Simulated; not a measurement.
**Habitual settings against a tight run: GaSn3 (P1, 4 atoms in the cell)**

Self-consistent single point.

```yaml
crystal:
  lattice:
    - [0.00000, 3.70595, 3.70595]
    - [3.70595, 0.00000, 3.70595]
    - [3.70595, 3.70595, 0.00000]
  atoms:
    - { symbol: Ga, position: [0.01210, 0.99625, 0.99405] }
    - { symbol: Sn, position: [0.23129, 0.26726, 0.26567] }
    - { symbol: Sn, position: [0.74751, 0.74209, 0.73125] }
    - { symbol: Sn, position: [0.50910, 0.49440, 0.50903] }
```

Method: PBEsol, default PAW files made with PBE (plane waves).

Base settings: basis.ecutwfc = 420 eV; kpoints.mp_grid.grid = 5 5 5; hamiltonian.xc = pbesol; hamiltonian.pseudopotentials = {kind: paw} (the program's default PAW files); scf.occupations.method = cold; scf.occupations.width = 0.1 eV.

Tight run (finer mesh or higher cutoff; not a proven limit): basis.ecutwfc: 420 eV → 590 eV; kpoints.mp_grid.grid: 5 5 5 → 7 7 7; scf.convergence.dr2_threshold: default (1e-07 eV) → 1e-09 eV. It gave Fermi level (on the code's own zero) 10.29 eV; pressure -1.75 GPa; largest force (vector length) 0.416 eV/Å.

Quick runs, as changes from the base:
- A: the base itself
- B: basis.ecutwfc: 420 eV → 335 eV; kpoints.mp_grid.grid: 5 5 5 → 6 6 6; kpoints.mp_grid.shift: default → 0.5 0.5 0.5
- C: kpoints.mp_grid.grid: 5 5 5 → 4 4 4; scf.occupations.method: cold → methfessel_paxton; scf.occupations.width: 0.1 eV → 0.2 eV
- D: basis.ecutwfc: 420 eV → 250 eV; kpoints.mp_grid.grid: 5 5 5 → 1 1 1; scf.convergence.dr2_threshold: default (1e-07 eV) → 0.0001 eV
- E: basis.ecutwfc: 420 eV → 210 eV; kpoints.mp_grid.grid: 5 5 5 → 2 2 2; scf.occupations.method: cold → fermi_dirac; scf.occupations.width: 0.1 eV → 0.272 eV; kpoints.mp_grid.shift: default → 0.5 0.5 0.5
- F: basis.ecutwfc: 420 eV → 210 eV; kpoints.mp_grid.grid: 5 5 5 → 4 4 4; kpoints.mp_grid.shift: default → 0.5 0.5 0.5

Energies are extrapolated to zero smearing width, which holds to low order in the width alone.

The count of work is k-points × plane waves × bands × iterations; it is no time. 

Pressures in the table are the program's without its Pulay estimate, at a fixed set of plane waves; the tight run's value above holds the estimate.

The starting cell comes from a database of computed structures (which also holds hypothetical and non-ambient phases and stackings), without a prior relaxation at this level. Its atoms were displaced at random from the sites of space group no. 225.

```csv
run,energy less tight (meV/atom),pressure less tight (GPa),largest miss in a force vector (eV/Å),count of work / tight
A,48.3,-0.80,0.336,0.18
B,30.9,-0.11,0.051,0.22
C,-33.5,0.49,0.235,0.10
D,4204.5,12.18,5.954,0.0018
E,3876.5,-136.93,0.410,0.0039
F,3892.6,-137.31,0.289,0.029
```

Among the runs at the tight run's level, the energy misses run from 30.9 to 4204.5 meV/atom.

Keys are those of the program.
